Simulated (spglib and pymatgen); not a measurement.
Space group P2₁/c (No. 14); a = 10.122 Å, b = 8.974 Å, c = 12.782 Å, α = γ = 90.00°, β = 90.88°

```tsv
atom	site	symmetry	x	y	z
Cs	4e	1	0.5219	0.4154	0.3283
Ba	4e	1	0.0204	0.9074	0.1777
Ba	4e	1	0.2518	0.3986	0.0228
Sn	4e	1	0.7575	0.1875	0.0999
S	4e	1	0.5610	0.3253	0.0591
S	4e	1	0.2178	0.6287	0.2164
S	4e	1	0.0543	0.8416	0.4374
S	4e	1	0.2169	0.0375	0.0000
Cl	4e	1	0.2155	0.1716	0.2747
```

Question: Generate every atomic position in the conventional cell.

Answer: 36 atoms, in fractional coordinates:

```csv
atom,x,y,z
Cs,0.4781,0.5846,0.6717
Cs,0.4781,0.9154,0.1717
Cs,0.5219,0.0846,0.8283
Cs,0.5219,0.4154,0.3283
Ba,0.0204,0.5926,0.6777
Ba,0.0204,0.9074,0.1777
Ba,0.9796,0.0926,0.8223
Ba,0.9796,0.4074,0.3223
Ba,0.2518,0.1014,0.5228
Ba,0.2518,0.3986,0.0228
Ba,0.7482,0.6014,0.9772
Ba,0.7482,0.8986,0.4772
Sn,0.2425,0.6875,0.4001
Sn,0.2425,0.8125,0.9001
Sn,0.7575,0.1875,0.0999
Sn,0.7575,0.3125,0.5999
S,0.4390,0.6747,0.9409
S,0.4390,0.8253,0.4409
S,0.5610,0.1747,0.5591
S,0.5610,0.3253,0.0591
S,0.2178,0.6287,0.2164
S,0.2178,0.8713,0.7164
S,0.7822,0.1287,0.2836
S,0.7822,0.3713,0.7836
S,0.0543,0.6584,0.9374
S,0.0543,0.8416,0.4374
S,0.9457,0.1584,0.5626
S,0.9457,0.3416,0.0626
S,0.2169,0.0375,0.0000
S,0.2169,0.4625,0.5000
S,0.7831,0.5375,0.5000
S,0.7831,0.9625,0.0000
Cl,0.2155,0.1716,0.2747
Cl,0.2155,0.3284,0.7747
Cl,0.7845,0.6716,0.2253
Cl,0.7845,0.8284,0.7253
```

Coordinates from mp-1194731 of the Materials Project (computed, not measured). (spglib and pymatgen; tolerance 0.01 Å.)
